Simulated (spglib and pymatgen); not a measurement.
## Re₃Rh in P6₃/mmc

Space group P6₃/mmc (No. 194); a = b = 5.5256 Å, c = 4.3851 Å, α = β = 90.00°, γ = 120.00°

| atom | site | symmetry | x | y | z |
|---|---|---|---|---|---|
| Re | 6h | mm2 | 0.1612 | 0.3224 | 0.2500 |
| Rh | 2d | -6m2 | 0.6667 | 0.3333 | 0.2500 |

Q: Expand the sites to the full conventional cell.

A: 8 atoms, in fractional coordinates:

```
atom       x       y       z
----  ------  ------  ------
Re    0.1612  0.3224  0.2500
Re    0.1612  0.8388  0.2500
Re    0.3224  0.1612  0.7500
Re    0.6776  0.8388  0.2500
Re    0.8388  0.1612  0.7500
Re    0.8388  0.6776  0.7500
Rh    0.3333  0.6667  0.7500
Rh    0.6667  0.3333  0.2500
```

Structure: Materials Project mp-1186923, relaxed with DFT. Worked out with spglib and pymatgen to 0.01 Å.
